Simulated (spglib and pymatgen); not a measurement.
Space group P-3m1 (No. 164); a = b = 4.278 Å, c = 7.078 Å, α = β = 90.00°, γ = 120.00°

```json
[
 {"atom": "La", "site": "1a", "symmetry": "-3m.", "x": "0.0000", "y": "0.0000", "z": "0.0000"},
 {"atom": "Al", "site": "2d", "symmetry": "3m.", "x": "0.6667", "y": "0.3333", "z": "0.3643"},
 {"atom": "Ge", "site": "2d", "symmetry": "3m.", "x": "0.3333", "y": "0.6667", "z": "0.2731"}
]
```

The cell is strained by +3 % along [100]; perpendicular directions and fractional coordinates are kept.

### Question
Give the symmetry of the changed crystal and its independent sites.

### Answer
Monoclinic, point group 2/m (order 4, from 12), Pearson symbol mS10. Sites in one of the equivalent settings:

Space group C2/m (No. 12); a = 7.4101 Å, b = 4.4066 Å, c = 7.0780 Å, α = β = γ = 90.00°

```tsv
atom	site	symmetry	x	y	z
La	2a	2/m	0.0000	0.0000	0.0000
Al	4i	m	0.3333	0.0000	0.6357
Ge	4i	m	0.3333	0.0000	0.2731
```

Structure: Materials Project mp-10580, relaxed with DFT. Worked out with spglib and pymatgen to 0.01 Å.
